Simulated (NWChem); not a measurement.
System: C₂H₃ClF₂Si; SMILES F/C=C\[Si@H](F)Cl

```xyz
9

F     -0.1845     2.6255    -0.8081
C     -0.2670     2.2429     0.4593
C     -0.3459     0.9636     0.8238
Si    -0.3323    -0.4599    -0.3520
F     -1.8330    -1.0450    -0.5258
Cl     0.7941    -1.9665     0.4794
H     -0.2614     3.0996     1.1427
H     -0.4123     0.7734     1.8994
H      0.1879    -0.1390    -1.6972
```
Atoms are numbered in this order, from 1.

Computed with NWChem. Structure relaxed at the PBE0/def2-SVP level. Level: B3LYP/def2-SVP with SMD (1 M gas to 1 M solution), gas-phase geometry. Reactions with the solvent are ignored.

Q: Order these by “dipole in solution (D)”, lowest first: water; ethyl acetate; diethyl ether.

A: diethyl ether (2.94), ethyl acetate (2.99), water (3.12)
